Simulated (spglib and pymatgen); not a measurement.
**Re(AgCl3)2 structure problem**

Data:

```yaml
crystal:
  lattice:
    - [3.31527, 1.91407, 5.67942]
    - [-3.31527, 1.91407, 5.67942]
    - [0.00000, -3.82814, 5.67942]
  atoms:
    - { symbol: Re, position: [0.50000, 0.50000, 0.50000] }
    - { symbol: Ag, position: [0.76842, 0.76842, 0.76842] }
    - { symbol: Ag, position: [0.23158, 0.23158, 0.23158] }
    - { symbol: Cl, position: [0.14933, 0.72998, 0.38025] }
    - { symbol: Cl, position: [0.85067, 0.27002, 0.61975] }
    - { symbol: Cl, position: [0.38025, 0.14933, 0.72998] }
    - { symbol: Cl, position: [0.61975, 0.85067, 0.27002] }
    - { symbol: Cl, position: [0.72998, 0.38025, 0.14933] }
    - { symbol: Cl, position: [0.27002, 0.61975, 0.85067] }
```

Question: What is the symmetry of this crystal? Give space group, standard cell and sites.

Answer: Trigonal, point group -3, Pearson symbol hR9; the primitive cell holds 9 atoms. Sites, in one of the equivalent choices of origin:

Space group R-3, hexagonal axes (No. 148); a = b = 6.6305 Å, c = 17.0383 Å, α = β = 90.00°, γ = 120.00°

```csv
atom,site,symmetry,x,y,z
Re,3b,-3.,0.0000,0.0000,0.5000
Ag,6c,3.,0.0000,0.0000,0.2316
Cl,18f,1,0.0628,0.3565,0.0865
```

Structure: Materials Project mp-23472, relaxed with DFT. (spglib and pymatgen; tolerance 0.01 Å.)
